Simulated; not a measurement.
**LaNbS3 (Pm-3m): the Drude term of Re ε in the infrared**

Re ε of LaNbS3 (Pm-3m) at low photon energies is read from one computed spectrum; the carriers' damping was typed as γ = 0.1 eV.

Cell: a, b, c = 4.791, 4.791, 4.791 Å (primitive vectors), 5 atoms.

Method: PBE, independent particles, k-mesh 10×10×10 with interpolation inside its cells, Gaussian parameter 0.2 eV.

Launch of the response step: `dft run input.yaml --threads 4 --pin off --max-ram 8192MiB --backend cpu --events-out ev --progress --plain --runs-dir out`. The run took 52 s, on 4 threads of Arm Neoverse V2 (shared host).

```tsv
photon energy E (eV)	wavelength (µm)	Re ε
0.25	4.96	-281.4
0.30	4.13	-204.1
0.35	3.54	?
0.40	3.10	-118.0
0.50	2.48	-71.8
0.60	2.07	-44.5
0.70	1.77	-28.4
```

A Drude term over a constant background gives Re ε = ε_b − ωp²/(E² + γ²), linear in 1/(E² + γ²).

Working, on the rows shown:

| x = 1/(E² + γ²) (eV⁻²) | y = Re ε |
| --- | --- |
| 13.7931 | -281.4 |
| 10 | -204.1 |
| 5.88235 | -118 |
| 3.84615 | -71.8 |
| 2.7027 | -44.5 |
| 2 | -28.4 |

Means: x̄ = 6.3707, ȳ = -124.7. Σ(x − x̄)(y − ȳ) = -2303, Σ(x − x̄)² = 107.4. Slope = -2303 / 107.4 = -21.44; intercept = ȳ − slope · x̄ = 11.876. The line misses the rows shown by at most 3.8.

Problem. Predict the last column of the withheld row from the fit.

Solution. At x = 7.5472 the line gives y = -149.92. The run gave -153.5, so the interpolation is off by 3.6, 1.4 % of the range in the table.

Refitted with all rows, the slope is -21.47 and the intercept 11.582. These give ωp = √(−slope) = 4.63 eV, against 4.68 eV from the program's Fermi-surface sum, and an intercept of 11.6. Taking the program's Drude term off the rows leaves 21 at the lowest energy and 15 at the highest, so the background isn't constant: interband transitions lie in or near the window, and neither fitted number can be trusted. The structure is a model and need not exist. The values come from a sum over the points of one k-mesh and carry its error, which is largest for Fermi-surface quantities. Spin-orbit coupling is left out.

[Logs are printed without paths, hosts, clocks, repeated set-up lines and the standing remarks that a program may print on its own settings, such as how far it seeks lower states.]
